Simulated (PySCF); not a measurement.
## Exercise with solution: oscillator strength and radiative lifetime

CH4BeOSe, SMILES C[O][Be][SeH].

Geometry: B3LYP-D3(BJ)/def2-SVP. The values are those of a single conformer.

TDDFT-M06-2X/def2-SVPD (PySCF 2.14.0) puts the first singlet state with f over 0.02 at 5.64 eV (vertical), with the transition dipole (0.292, -0.496, -0.060) in atomic units.

Q: Find the oscillator strength, the wavelength and the radiative lifetime that this transition would have in vacuum if emission retraced absorption.

A: 
|μ|² = 0.3349 au, so |μ| = 1.47 D. ΔE = 5.64/27.211 = 0.2073 hartree. f = (2/3) ΔE |μ|² = 0.046 (the program prints 0.046).
λ = 1239.84/5.64 = 220 nm; ν = 45490 cm⁻¹.
Einstein's coefficient A = 0.6670 ν² f s⁻¹ (ν in cm⁻¹) = 6.4e7 s⁻¹, so τ = 1/A = 16 ns. This state is S2; the lower singlet has f = 0.019. The figure is the radiative limit of this one transition; relaxation, internal conversion, crossing to triplets and a medium change what is measured.
